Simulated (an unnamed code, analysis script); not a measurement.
## MnAs: how near to magnetism

Is MnAs magnetic, nearly magnetic or plainly paramagnetic? E(M) and M(B) tell.

Program: the unnamed code. Level of theory: PBE, PAW set soft_2. Results are calculated unless marked as measured.

**Measured values to reproduce.**

“Tunable Second-Order Structural Transition in As-Deficient MnAs” (2024, arxiv:2408.07781) quotes from earlier work for MnAs, hexagonal NiAs-type (stoichiometric single crystal from earlier work, 0 K): moment (saturation moment per Mn at 0 K, earlier single crystal) 3.4 ± 0.03 μB [literature value quoted from ref. [15]; 0 K value is necessarily extrapolated].

The database entry behind the starting cell differs from later determinations by our own check (0.1 to 0.3 % short, probably kX units), so it need not match the best structure at ambient conditions.

### Step 1. The starting structure

Symmetry: P6_3/mmc, No. 194, hexagonal system. Conventional cell: a = 3.710 Å, b = 3.710 Å, c = 5.691 Å, α = 90.00°, β = 90.00°, γ = 120.00°. Nearest to Mn lie 6 As at 2.57 Å and 2 Mn at 2.85 Å. As has 6 Mn at 2.57 Å nearest. Farther neighbours are not listed.

As a file:

```cif
data_structure
_symmetry_space_group_name_H-M 'P6_3/mmc'
_symmetry_Int_Tables_number 194
_cell_length_a 3.7100
_cell_length_b 3.7100
_cell_length_c 5.6910
_cell_angle_alpha 90.000
_cell_angle_beta 90.000
_cell_angle_gamma 120.000
_cell_volume 67.84
loop_
_atom_site_label
_atom_site_type_symbol
_atom_site_symmetry_multiplicity
_atom_site_Wyckoff_symbol
_atom_site_fract_x
_atom_site_fract_y
_atom_site_fract_z
_atom_site_occupancy
Mn1 Mn 2 a 0.00000 0.00000 0.00000 1
As1 As 2 c 0.33333 0.66667 0.25000 1
```

The cell of this run holds 4 atoms, 2 of them with a starting moment; values «a cell» refer to the cell of the run in question.

### Step 2. Two spin channels first

The work starts on two spin channels, which tell the size of the moments.

input.yaml

```yaml
crystal:
  lattice:
    - [3.71, 0.0, 0.0]
    - [-1.855, 3.212954248, 0.0]
    - [0.0, 0.0, 5.691]
  atoms:
    - { symbol: Mn, position: [0.0, 0.0, 0.0], spin: 3.5 }
    - { symbol: Mn, position: [0.0, 0.0, 0.5], spin: 3.5 }
    - { symbol: As, position: [0.3333333333, 0.6666666667, 0.25] }
    - { symbol: As, position: [0.6666666667, 0.3333333333, 0.75] }
magnetization:
  spin_polarized: true
kpoints:
  mp_grid: { grid: [10, 10, 6] }
hamiltonian:
  xc: pbe
scf:
  occupations: { method: fermi_dirac, width: 0.05 }
  max_iter: 120
  convergence: { dr2_threshold: 1.0e-08 }
output:
  write_density: true
  write_potential: true
  elf: true
  volumetric_format: npy
```

Started as:

```sh
$ dft run input.yaml --threads 1 --pin off --max-ram 2560MiB --backend cpu --events-out ev --progress --plain --runs-dir out
```

Numbers of over 12 decimals in the logs are rounded to 6 here.

Output:

```text
Engine: dft, aarch64-unknown-linux-gnu
Pseudopotentials: kind: paw
Pseudopotential: Mn, paw, valence charge 15, recommended cutoff 420 eV (normal), Mn.paw
Pseudopotential: As, paw, valence charge 15, recommended cutoff 420 eV (normal), As.paw
Functional definition: PBE
  parameter kappa = 0.804
  parameter beta = 0.066725
  exchange = pbe_x(kappa = kappa, mu = beta*pi^2/3)
  correlation = pbe_c(beta = beta)
Crystal: 4 atoms, lattice volume = 67.837 Å³
Basis set: ecut = 420 eV, 1339 PW (Γ)
Bands: 41, of which v1, the nominal top of the filled ones, is band 30 counted from 1 (29 counted from 0)
Symmetry: 24 space group operations
Space group: P63/mmc (ITA 194), of the structure as read, at distance tolerance 4.1e-5 Å
Magnetic group: BNS 194.263 (UNI 1493), of the structure as read, at distance tolerance 4.1e-5 Å
k-points: 56 of 600
Non-local potential: Mn, projectors of the file, l = 0: 3, l = 1: 2, l = 2: 3, l = 3: 1
Non-local potential: As, projectors of the file, l = 0: 2, l = 1: 2, l = 2: 3, l = 3: 1
PAW form: soft (Blöchl's): semilocal exchange-correlation on the pseudo side does not see the compensation charge
PAW one-centre angular grid: Mn, 590 points (default); XC on 64 Gauss nodes
PAW one-centre angular grid: As, 590 points (default); XC on 64 Gauss nodes
Initial density: superposition of atomic densities (chi_scale 0.1, normalization cell)
Starting moments: Σ|m| = 7 μB on 2 of 4 sites
Initial wavefunctions: pseudopotential atomic-orbital guess
Functional: x = pbe(κ = 0.804, μ = 0.219515), c = pbe(β = 0.066725)
iter 1 solved again at ethr=8.60e-4 eV; its pass at ethr=3.10e-3 eV (dr2=5.16e-1 eV) is discarded
SCF iter   1: F=—  HF=-17509.827447 eV  |F-HF|=—  |Δ(HF+E_count)|=         —  Δρ=2.21e-2 (↑1.69e-2 ↓2.21e-2)  dr2=5.20e-1  dr2_m=9.62e-2  M=6.535 μB ∫|m|=7.068 μB  β_m=0.30  ethr=8.60e-4  ⟨swp⟩=1.5  Hψ=20710  notcnv=0
Mixer restart at iter 1: flushing history
preconditioner: auto → Kerker (q_TF=auto, 2.673 Å⁻¹)  [metal: Δε(μ)=0.001 eV  Ē_g=8.318 eV  σ=0.050 eV  W_gap=0.01  n_scr=22 (ndim 8)  ℏωp=22.1 eV  f_vac=0.000  D(μ)=2.39/eV (n_scr^D=22)]
spin=Collinear: Kerker preconditioning applied to the charge; magnetization (m = ρ↑ − ρ↓) channel mixes plain (no charge-response kernel on spin).
SCF iter   2: F=—  HF=-17509.878758 eV  |F-HF|=—  |Δ(HF+E_count)|=   5.13e-2  Δρ=1.55e-2 (↑1.55e-2 ↓1.44e-2)  dr2=2.34e-1  dr2_m=7.67e-2  M=6.560 μB ∫|m|=7.165 μB  β_m=0.47  ethr=8.60e-4  ⟨swp⟩=2.0  Hψ=5889  notcnv=0
SCF iter   3: F=—  HF=-17510.173140 eV  |F-HF|=—  |Δ(HF+E_count)|=         —  Δρ=1.27e-2 (↑1.27e-2 ↓1.21e-2)  dr2=4.27e-1  dr2_m=1.71e-2  M=6.358 μB ∫|m|=7.087 μB  β_m=0.47  ethr=3.90e-4  ⟨swp⟩=2.0  Hψ=5995  notcnv=1  defer=53
Mixer restart at iter 3: flushing history
SCF iter   4: F=—  HF=-17510.622199 eV  |F-HF|=—  |Δ(HF+E_count)|=   4.49e-1  Δρ=9.09e-3 (↑5.67e-3 ↓9.09e-3)  dr2=1.81e-1  dr2_m=1.15e-2  M=6.276 μB ∫|m|=7.021 μB  β_m=0.71  ethr=3.90e-4  ⟨swp⟩=2.6  Hψ=7275  notcnv=0  defer=116
SCF iter   5: F=—  HF=-17510.803001 eV  |F-HF|=—  |Δ(HF+E_count)|=   1.81e-1  Δρ=4.00e-3 (↑3.69e-3 ↓4.00e-3)  dr2=6.98e-2  dr2_m=2.17e-4  M=6.236 μB ∫|m|=7.002 μB  β_m=0.76  ethr=3.01e-4  ⟨swp⟩=2.0  Hψ=6427  notcnv=0  defer=261
SCF iter   6: F=—  HF=-17510.766592 eV  |F-HF|=—  |Δ(HF+E_count)|=   3.64e-2  Δρ=4.71e-3 (↑4.71e-3 ↓3.43e-3)  dr2=3.14e-2  dr2_m=6.64e-4  M=6.203 μB ∫|m|=6.957 μB  β_m=0.88  ethr=1.16e-4  ⟨swp⟩=2.5  Hψ=7302  notcnv=0  defer=285
SCF iter   7: F=—  HF=-17510.790789 eV  |F-HF|=—  |Δ(HF+E_count)|=   2.42e-2  Δρ=1.97e-3 (↑1.44e-3 ↓1.97e-3)  dr2=6.80e-3  dr2_m=1.43e-4  M=6.246 μB ∫|m|=6.999 μB  β_m=0.94  ethr=5.23e-5  ⟨swp⟩=2.0  Hψ=6677  notcnv=0  defer=321
SCF iter   8: F=—  HF=-17510.794482 eV  |F-HF|=—  |Δ(HF+E_count)|=   3.69e-3  Δρ=2.85e-4 (↑2.85e-4 ↓2.71e-4)  dr2=1.82e-4  dr2_m=1.71e-5  M=6.269 μB ∫|m|=7.023 μB  β_m=0.97  ethr=1.13e-5  ⟨swp⟩=2.4  Hψ=7771  notcnv=0  defer=321
SCF iter   9: F=—  HF=-17510.794593 eV  |F-HF|=—  |Δ(HF+E_count)|=   1.11e-4  Δρ=1.37e-4 (↑1.37e-4 ↓1.35e-4)  dr2=5.14e-5  dr2_m=1.65e-7  M=6.272 μB ∫|m|=7.027 μB  β_m=0.81  ethr=3.03e-7  ⟨swp⟩=2.0  Hψ=7045  notcnv=0  defer=321
SCF iter  10: F=—  HF=-17510.794568 eV  |F-HF|=—  |Δ(HF+E_count)|=   2.50e-5  Δρ=1.05e-4 (↑7.68e-5 ↓1.05e-4)  dr2=5.05e-6  dr2_m=4.21e-6  M=6.271 μB ∫|m|=7.025 μB  β_m=0.90  ethr=8.56e-8  ⟨swp⟩=2.0  Hψ=7055  notcnv=0  defer=321
SCF iter  11: F=—  HF=-17510.794579 eV  |F-HF|=—  |Δ(HF+E_count)|=   1.06e-5  Δρ=2.77e-5 (↑1.48e-5 ↓2.77e-5)  dr2=1.28e-6  dr2_m=4.04e-8  M=6.270 μB ∫|m|=7.024 μB  β_m=0.95  ethr=8.42e-9  ⟨swp⟩=2.0  Hψ=5950  notcnv=0  defer=321
SCF iter  12: F=—  HF=-17510.794579 eV  |F-HF|=—  |Δ(HF+E_count)|=   3.89e-7  Δρ=6.04e-6 (↑6.04e-6 ↓3.30e-6)  dr2=4.90e-8  dr2_m=3.63e-9  M=6.269 μB ∫|m|=7.024 μB  β_m=0.98  ethr=2.14e-9  ⟨swp⟩=2.0  Hψ=5784  notcnv=0  defer=321
SCF iter  13: F=—  HF=-17510.794579 eV  |F-HF|=—  |Δ(HF+E_count)|=   1.43e-8  Δρ=1.20e-6 (↑1.20e-6 ↓9.62e-7)  dr2=2.90e-9  dr2_m=8.95e-11  M=6.269 μB ∫|m|=7.024 μB  β_m=0.99  ethr=8.17e-11  ⟨swp⟩=2.0  Hψ=5668  notcnv=0  defer=321
SCF iter  14: F=-17510.794579 eV  HF=-17510.794579 eV  |F-HF|=0.00e0  |Δ(HF+E_count)|=   1.44e-9  Δρ=3.08e-7 (↑1.80e-7 ↓3.08e-7)  dr2=1.14e-10  dr2_m=7.08e-12  M=6.269 μB ∫|m|=7.024 μB  ethr=4.83e-12  ⟨swp⟩=5.7  Hψ=14954  notcnv=0
SCF 1 converged in 14 iterations: F = -17510.794579 eV  dr2 = 1.14e-10
  greatest PAW one-centre occupation: 1.002 electrons in one spin orbital (limit 2), on the Mn atom at site 1 (counted from 0), in its partial waves of l = 1
SCF converged after 14 iterations
Magnetization: 6.2693 μB (33.1347 up, 26.8653 down)
Absolute magnetization: 7.0214 μB (∫|ρ↑−ρ↓|, with the PAW one-centre terms)
Spin contamination: 0.2536 ħ² per cell (⟨S²⟩ above its minimum at these occupations)
Per-site moments (μB) at R_I (Å): [(3.149481, 1.060715), (3.149481, 1.060715), (-0.123387, 1.060715), (-0.123387, 1.060715)]
Free energy (F): -17510.794579 eV
Harris-Foulkes:  -17510.794579 eV  (|F-HF|=0.00e0)
Internal energy: -17510.770759 eV  (E = F + TS)
E sigma→0 (E₀):  -17510.782669 eV
Entropy (-TS):   -0.023821 eV (-5.955 meV/atom)
Fermi energy:    13.286670 eV
--- Per-component energies (eV) ---
  E_band       = -915.477170
  E_kinetic    = 812.920320
  E_local      = -7130.027933  (includes V_loc(G=0)·N_el)
  E_nonlocal   = -847.751955
  E_hartree    = 3420.957940
  E_xc         = -384.091344
  E_vxc        = -447.370074  (∫ρ·V_xc dr)
  E_paw        = -6278.020918  (= ΣΔE_a)
  E_vpaw       = -145.163964  (= ΣTr[D̂ρ^β])
  E_aug_tail   = -0.000006  (compensation charges beyond the density's cutoff)
  E_ewald      = -7104.756863
  E_smearing   = -0.023821  (= −TS)
  E_closure    = -0.000000  (closes the sum)
  Σ components = -17510.794579   (vs F -17510.794579, Δ=0.00e0)
--- Band table (eV; the first three rows and the last of 112) ---
  k-point 0 ↑: bands = [... 26 lower, 10.5706, 10.5706, 11.4488, 11.4488, 12.8079, 13.8418, 13.8418, 14.7698, ... 7 higher]
  k-point 1 ↑: bands = [... 26 lower, 10.4571, 10.4571, 11.2900, 11.2900, 12.6538, 14.0786, 14.1126, 14.1126, ... 7 higher]
  k-point 2 ↑: bands = [... 26 lower, 10.5313, 10.5313, 11.0005, 11.0005, 12.3382, 12.8974, 14.7030, 14.7030, ... 7 higher]
  k-point 55 ↓: bands = [... 26 lower, 13.6674, 13.6674, 13.9684, 13.9684, 14.3908, 14.3908, 14.8365, 14.8365, ... 7 higher]
```

Run time: 51 s. Hardware: 1 thread of Arm Neoverse N1, shared host; peak memory 0.5 GiB.

Spin moment in the atom's sphere by atom:

| atom | spin moment in the atom's sphere (μB) |
| --- | --- |
| Mn1 | 3.15 |
| Mn2 | 3.15 |
| As3 | -0.12 |
| As4 | -0.12 |

Tables count atoms from 1; parts of the log count from 0.

The run ends ferromagnetic on the main sites, with smaller opposed moments on others, with a net moment of 6.27 μB a cell. Only this order was typed.

Spin density in the ac plane at fractional y = 0.000, with atoms of Mn within 0.2 Å of it.

Ten even steps from '0' (0.0 e/Å³) to '9' (5.9 e/Å³), each cell a mean:
```
74100000000025
21000000000001
00000000000000
00000000000000
00000000000000
00000000000000
00000000000000
00000000000000
32000000000012
85100000000026
95200000000026
42100000000013
10000000000001
00000000000000
00000000000000
00000000000000
00000000000000
00000000000000
11000000000001
53100000000014
96200000000027
```
Columns run along a (3.7 Å), rows up along c (5.7 Å). Atoms in or near the plane, at fractional coordinates: Mn at (0.00, 0.00), Mn at (0.00, 0.50).

Valence density in the ac plane at fractional y = 0.000, with atoms of Mn within 0.2 Å of it. It is the smooth field of the valence electrons, not physical close to the nuclei.

Ten steps, logarithmic in the rise over the least value, from '_' (0 e/Å³) to '@' (26 e/Å³), each cell a mean:
```
@@%%**::____________..--**%%
##**==..______________::==**
==--::..______________..::--
....________....__________..
__________........__________
____________......__________
......__________________....
==--::..______________..::==
%%##==..______________::++##
@@%%**::____________..--##@@
@@%%**::____________..==##@@
%%##++::______________--++##
++==--..______________..--++
::....__________________..::
____________......__________
__________........__________
..__________......________..
::::..________________....::
**++--..______________::==++
@@%%++::____________..--**%%
@@@@**::____________..==##@@
```
Columns run along a (3.7 Å), rows up along c (5.7 Å). Atoms in or near the plane, at fractional coordinates: Mn at (0.00, 0.00), Mn at (0.00, 0.50).

ELF in the ac plane at fractional y = 0.000, with atoms of Mn within 0.2 Å of it. It is the smooth field of the valence electrons, not physical close to the nuclei.

Values, 21 rows by 14 columns, each cell a mean:
```
0.83 0.74 0.50 0.22 0.16 0.23 0.28 0.29 0.27 0.21 0.15 0.29 0.57 0.77
0.64 0.53 0.32 0.17 0.22 0.34 0.40 0.41 0.39 0.31 0.19 0.20 0.37 0.57
0.33 0.27 0.18 0.20 0.35 0.48 0.52 0.52 0.51 0.45 0.31 0.18 0.19 0.29
0.18 0.18 0.21 0.35 0.49 0.56 0.56 0.56 0.57 0.55 0.46 0.30 0.20 0.18
0.25 0.26 0.32 0.44 0.55 0.58 0.57 0.56 0.57 0.58 0.53 0.40 0.30 0.26
0.23 0.24 0.30 0.43 0.54 0.58 0.57 0.56 0.57 0.58 0.52 0.38 0.28 0.24
0.19 0.18 0.19 0.31 0.46 0.55 0.56 0.56 0.56 0.53 0.43 0.26 0.18 0.18
0.38 0.30 0.19 0.19 0.32 0.46 0.51 0.51 0.50 0.43 0.29 0.17 0.21 0.33
0.71 0.60 0.37 0.18 0.19 0.30 0.36 0.37 0.35 0.27 0.17 0.22 0.43 0.64
0.86 0.77 0.54 0.23 0.16 0.22 0.26 0.27 0.25 0.20 0.15 0.32 0.60 0.80
0.88 0.79 0.56 0.25 0.15 0.21 0.25 0.25 0.24 0.19 0.15 0.33 0.63 0.82
0.75 0.65 0.42 0.19 0.18 0.28 0.34 0.35 0.32 0.25 0.17 0.24 0.48 0.68
0.50 0.40 0.24 0.17 0.27 0.41 0.46 0.47 0.45 0.38 0.24 0.17 0.27 0.43
0.21 0.18 0.17 0.27 0.43 0.53 0.55 0.55 0.55 0.52 0.40 0.23 0.17 0.19
0.21 0.22 0.27 0.41 0.53 0.58 0.57 0.56 0.57 0.57 0.51 0.36 0.25 0.21
0.26 0.28 0.33 0.45 0.55 0.59 0.57 0.56 0.57 0.58 0.54 0.41 0.32 0.27
0.19 0.19 0.24 0.38 0.51 0.57 0.57 0.56 0.57 0.56 0.48 0.33 0.22 0.19
0.26 0.21 0.17 0.24 0.40 0.51 0.54 0.54 0.54 0.49 0.36 0.20 0.17 0.22
0.56 0.45 0.27 0.17 0.25 0.38 0.44 0.45 0.43 0.35 0.22 0.18 0.31 0.49
0.80 0.70 0.47 0.21 0.17 0.25 0.30 0.31 0.29 0.23 0.16 0.27 0.53 0.73
0.89 0.80 0.57 0.25 0.15 0.20 0.24 0.24 0.23 0.18 0.15 0.34 0.64 0.83
```
Columns run along a (3.7 Å), rows up along c (5.7 Å). Atoms in or near the plane, at fractional coordinates: Mn at (0.00, 0.00), Mn at (0.00, 0.50).

### Step 3. The same state on a denser mesh

Levels at the Fermi energy are partly filled, so moments and energy differences can hang on the k-mesh, and the state is solved again on a denser one.

input.yaml, the sections that differ from step 2:

```yaml
crystal:
  lattice:
    - [3.71, 0.0, 0.0]
    - [-1.855, 3.212954248, 0.0]
    - [0.0, 0.0, 5.691]
  atoms:
    - { symbol: Mn, position: [0.0, 0.0, 0.0], spin: 3.15 }
    - { symbol: Mn, position: [0.0, 0.0, 0.5], spin: 3.15 }
    - { symbol: As, position: [0.3333333333, 0.6666666667, 0.25] }
    - { symbol: As, position: [0.6666666667, 0.3333333333, 0.75] }
kpoints:
  mp_grid: { grid: [12, 12, 7] }
basis:
  ecutwfc: 420.0
checkpoint:
  read: start
  write: ck
  compress: false
  write_wavefunctions: false
  write_every: 100000
# magnetization, hamiltonian, scf: as in step 2
# output: removed
```

Started as:

```sh
$ dft run input.yaml --threads 2 --pin off --max-ram 5120MiB --backend cpu --events-out ev --progress --plain --runs-dir out
```

Output:

```text
[...]
Absolute magnetization: 7.0136 μB (∫|ρ↑−ρ↓|, with the PAW one-centre terms)
[...]
Per-site moments (μB) at R_I (Å): [(3.143928, 1.060715), (3.143928, 1.060715), (-0.125484, 1.060715), (-0.125484, 1.060715)]
Free energy (F): -17510.798202 eV
[...]
Internal energy: -17510.776870 eV  (E = F + TS)
E sigma→0 (E₀):  -17510.787536 eV
Entropy (-TS):   -0.021332 eV (-5.333 meV/atom)
Fermi energy:    13.301126 eV
[...]
[key lines of the parts left out:]
SCF converged after 7 iterations
Magnetization: 6.2488 μB (33.1244 up, 26.8756 down)
```

The job ended after 17 s (2 threads; peak memory 0.54 GiB).

Spin moment in the atom's sphere by atom:

| atom | spin moment in the atom's sphere (μB) |
| --- | --- |
| Mn1 | 3.14 |
| Mn2 | 3.14 |
| As3 | -0.13 |
| As4 | -0.13 |

The run ends ferromagnetic on the main sites, with smaller opposed moments on others, with a net moment of 6.25 μB a cell, against 6.27 μB on the first mesh.

### Step 4. The non-magnetic reference

The state without spin is the zero of E(M).

input.yaml, the sections that differ from step 3:

```yaml
crystal:
  lattice:
    - [3.71, 0.0, 0.0]
    - [-1.855, 3.212954248, 0.0]
    - [0.0, 0.0, 5.691]
  atoms:
    - { symbol: Mn, position: [0.0, 0.0, 0.0] }
    - { symbol: Mn, position: [0.0, 0.0, 0.5] }
    - { symbol: As, position: [0.3333333333, 0.6666666667, 0.25] }
    - { symbol: As, position: [0.6666666667, 0.3333333333, 0.75] }
# kpoints, hamiltonian, scf, basis: as in step 3
# magnetization: removed
# checkpoint: removed
```

Started as:

```sh
$ dft run input.yaml --threads 1 --pin off --max-ram 2560MiB --backend cpu --events-out ev --progress --plain --runs-dir out
```

Output:

```text
[...]
Crystal: 4 atoms, lattice volume = 67.837 Å³
Basis set: ecut = 420 eV, 1339 PW (Γ)
Bands: 35, of which v1, the nominal top of the filled ones, is band 30 counted from 1 (29 counted from 0)
Symmetry: 24 space group operations
[...]
k-points: 76 of 1008
[...]
SCF iter   1: F=—  HF=-17509.213313 eV  |F-HF|=—  |Δ(HF+E_count)|=         —  Δρ=6.90e-3  dr2=2.25e-2  ethr=1.77e-3  ⟨swp⟩=5.1  Hψ=8642  notcnv=0
[...]
SCF iter   9: F=-17509.210809 eV  HF=-17509.210809 eV  |F-HF|=1.24e-10  |Δ(HF+E_count)|=  4.87e-10  Δρ=2.19e-6  dr2=3.60e-9  ethr=1.67e-11  ⟨swp⟩=3.0  Hψ=6045  notcnv=0
SCF 1 converged in 9 iterations: F = -17509.210809 eV  dr2 = 3.60e-9
[...]
SCF converged after 9 iterations
Free energy (F): -17509.210809 eV
[...]
Internal energy: -17509.120600 eV  (E = F + TS)
E sigma→0 (E₀):  -17509.165705 eV
Entropy (-TS):   -0.090210 eV (-22.552 meV/atom)
Fermi energy:    12.782457 eV
[...]
```

Elapsed: 15 s, on 1 thread; peak memory 0.4 GiB.

The free collinear run lies 1587 meV below it.

### Step 5. Without spin, levels printed

input.yaml, as its differences from that of step 4:

```diff
@@ -20 +20,3 @@
   ecutwfc: 420.0
+output:
+  eigenvalues: true
```

Output:

```text
[...]
Crystal: 4 atoms, lattice volume = 67.837 Å³
Basis set: ecut = 420 eV, 1339 PW (Γ)
Bands: 36, of which v1, the nominal top of the filled ones, is band 30 counted from 1 (29 counted from 0)
Symmetry: 24 space group operations
[...]
k-points: 76 of 1008
[...]
--- Band table (eV; the first three rows and the last of 76) ---
  k-point 0: bands = [... 26 lower, 12.0567, 12.0567, 12.9084, 12.9084, 13.6584, 13.6584, 14.1198, 14.5051, ... 2 higher]
  k-point 1: bands = [... 26 lower, 11.8239, 11.8239, 12.7507, 12.7507, 13.9400, 14.0360, 14.0360, 14.0464, ... 2 higher]
  k-point 2: bands = [... 26 lower, 11.9131, 11.9131, 12.5368, 12.5368, 13.2358, 13.5266, 14.7041, 14.7041, ... 2 higher]
  k-point 75: bands = [... 26 lower, 12.2672, 12.2838, 12.2838, 12.5040, 13.0841, 13.0841, 13.3042, 13.3042, ... 2 higher]
[key lines of the parts left out:]
SCF converged after 9 iterations
Free energy (F): -17509.210809 eV
Fermi energy:    12.782455 eV
```

Elapsed: 14 s, on 1 thread; peak memory 0.4 GiB.

[end of part 1 of 2]

[Logs and program files are shortened in this print: banners, set-up blocks, solver, clock and traceback lines can be left out without a mark of their own.]

[Logs are printed without paths, hosts, clocks, repeated set-up lines and the standing remarks that a program may print on its own settings, such as how far it seeks lower states.]

[Hosts, paths, dates, database ids (printed as entryN), source tags and the programs' standing remarks are cut or masked in the printed files.]
